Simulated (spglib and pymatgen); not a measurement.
Space group P4/mmm (No. 123); a = b = 3.996 Å, c = 7.273 Å, α = β = γ = 90.00°

```
atom  site  symmetry       x       y       z
----  ----  --------  ------  ------  ------
Si      1b     4/mmm  0.0000  0.0000  0.5000
Sb      1c     4/mmm  0.5000  0.5000  0.0000
Pt      4i      2mm.  0.0000  0.5000  0.3004
Pt      1a     4/mmm  0.0000  0.0000  0.0000
```

Question: What layers does a cut along (110) meet, and what is the surface unit cell?

Answer: Surface mesh 5.652 Å × 7.273 Å, angle 90.0°, area 41.11 Å². The stacking repeats (up to a lateral shift) every 2.826 Å. Layers (atoms within 0.1 Å grouped), per mesh:

```
layer  height (Å)     atoms  gap to next (Å)
-----  ----------  --------  ---------------
1            0.00       Pt4             1.41
2            1.41  Sb Pt Si             1.41
```

Coordinates from mp-1025366 of the Materials Project (computed, not measured). (spglib and pymatgen; tolerance 0.01 Å.)
